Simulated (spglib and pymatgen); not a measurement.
Space group F-43m (No. 216); a = b = c = 9.750 Å, α = β = γ = 90.00°

```
atom  site  symmetry       x       y       z
----  ----  --------  ------  ------  ------
Cr     16e       .3m  0.1254  0.1254  0.1254
Co      4d      -43m  0.7500  0.7500  0.7500
Ni      4b      -43m  0.5000  0.5000  0.5000
S      16e       .3m  0.8804  0.8804  0.8804
S      16e       .3m  0.3694  0.3694  0.3694
```

Question: Decompose the zone-centre vibrations into irreducible representations and say which are IR or Raman active.

Answer: Point group -43m, 14 atoms in the primitive cell, 42 modes. Γ = 3A1 + 3E + 3T1 + 8T2. Acoustic: T2. IR active: 7T2. Raman active: 3A1 + 3E + 7T2. Silent: 3T1. (Labels as in phonopy's character tables, standard setting.)

Question: Which tensor components does the point group allow?

Answer: 
```
Quantity                                                                                Value
------------------------  -------------------------------------------------------------------
Point group                                                                              -43m
Centre of inversion                                                                        no
Chiral (Sohncke) group                                                                     no
Spontaneous polarisation                                                            forbidden
Dielectric tensor                                       1 independent; non-zero ε11, ε22, ε33
Piezoelectric tensor                                    1 independent; non-zero d14, d25, d36
Elastic tensor            3 independent; non-zero C11, C12, C13, C22, C23, C33, C44, C55, C66
```

(Cartesian frame: a along x, b in the xy plane; Voigt indices.)

The structure is the DFT-relaxed one (GGA, GGA+U or r2SCAN) of Materials Project entry mp-1226342. Worked out with spglib and pymatgen to 0.01 Å.
